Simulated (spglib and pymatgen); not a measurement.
```
CELL_PARAMETERS angstrom
      7.37132     0.00000     0.00000
     -3.68566     6.38375     0.00000
      0.00000     0.00000    11.94717
ATOMIC_POSITIONS crystal
  Na 0.16905 0.33810 0.75000
  Na 0.83095 0.66190 0.25000
  Na 0.83095 0.16905 0.25000
  Na 0.16905 0.83095 0.75000
  Na 0.66190 0.83095 0.75000
  Na 0.33810 0.16905 0.25000
  Na 0.00000 0.00000 0.00000
  Na 0.00000 0.00000 0.50000
  Ba 0.33333 0.66667 0.43845
  Ba 0.66667 0.33333 0.56155
  Ba 0.66667 0.33333 0.93845
  Ba 0.33333 0.66667 0.06155
```

Task: Give the reciprocal lattice vectors (with 2π) and the volume of the Brillouin zone.

Result: rows in 1/Å:
```
0.8524  0.4921  0.0000
0.0000  0.9842  0.0000
0.0000  0.0000  0.5259
```

Zone volume 0.4412 Å⁻³.

Task: How many irreducible k-points remain of a Γ-centred 12×12×4 mesh, with time reversal?

Result: 57 of 576.

The structure is the DFT-relaxed one (GGA, GGA+U or r2SCAN) of Materials Project entry mp-11820. (spglib and pymatgen; tolerance 0.01 Å.)
